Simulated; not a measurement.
System: MoF2, charge 0, multiplicity 5. SMILES: [F][Mo][F]
Geometry: optimised at B3LYP-D3(BJ)/def2-TZVP.

Quantity: vertical electron affinity to the quartet, in eV. Set-up: STO-3G and 3-21G all-electron and non-relativistic; spin-orbit terms left out; def2 sets with scalar-relativistic core potentials past Kr; LANL2DZ with its own core potentials from Na on; frozen cores in correlated levels (noble-gas shells and the d and f shells of earlier blocks); each state is the SCF solution reached for its charge and spin; six Cartesian d functions in 6-31G* and its kin unless marked 5d; open shells spin-unrestricted; dispersion terms only where a functional's name holds one. First-principles rows: single points at B3LYP-D3(BJ) geometries. A UHF reference is markedly spin-contaminated in at least one set, which strains HF and MP2. The spin state of an ion or metal species was assumed, not searched.

```csv
level,program,vertical electron affinity to the quartet (eV)
HF/6-31G* with LANL2DZ past Ar,unnamed code,-0.24
PBE/6-31G* with LANL2DZ past Ar,unnamed code,0.75
B3LYP/STO-3G,unnamed code,-4.49
B3LYP/3-21G,unnamed code,0.57
B3LYP/6-31G* with LANL2DZ past Ar,unnamed code,0.99
MP2/6-31G* with LANL2DZ past Ar,unnamed code,-0.05
B3LYP/def2-TZVPD,unnamed code,1.12
```

No value to compare with is used here. The 6 habitual levels span -4.49 (B3LYP/STO-3G) to 0.99 eV (B3LYP/6-31G* with LANL2DZ past Ar); B3LYP/def2-TZVPD gives 1.12.

The levels are drawn from those run, B3LYP/6-31G* more often than the rest, none by its result; left out are runs that failed, that the program found above a lower state of the same kind, or whose <S^2> lies over 0.5 above the pure value.
